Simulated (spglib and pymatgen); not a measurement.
```
SrLuCuS3
1.0
    1.94986    -6.51204     0.00000
    1.94986     6.51204     0.00000
    0.00000     0.00000    10.03607
Sr Lu Cu S
2 2 2 6
Cartesian
  1.94986  -3.24170   7.52705
  1.94986   3.24170   2.50902
  0.00000   0.00000   0.00000
  0.00000   0.00000   5.01804
  1.94986  -0.36415   2.50902
  1.94986   0.36415   7.52705
  1.94986   5.53094   7.52705
  1.94986  -5.53094   2.50902
  1.94986  -1.75513   0.64652
  1.94986   1.75513   9.38955
  1.94986   1.75513   5.66456
  1.94986  -1.75513   4.37151
```

Question: Reduce this cell to its standard setting and name the space group.

Answer: Orthorhombic, point group mmm, Pearson symbol oS24; the primitive cell holds 12 atoms. Sites, in one of the equivalent choices of origin:

Space group Cmcm (No. 63); a = 3.8997 Å, b = 13.0241 Å, c = 10.0361 Å, α = 90.00°, β = 90.00°, γ = 90.00°

```tsv
atom	site	symmetry	x	y	z
Sr	4c	m2m	0.0000	0.2511	0.2500
Lu	4a	2/m..	0.0000	0.0000	0.0000
Cu	4c	m2m	0.0000	0.5280	0.2500
S	4c	m2m	0.0000	0.0753	0.7500
S	8f	m..	0.0000	0.6348	0.0644
```

Structure: Materials Project mp-13189, relaxed with DFT. By spglib and pymatgen, symprec 0.01 Å.
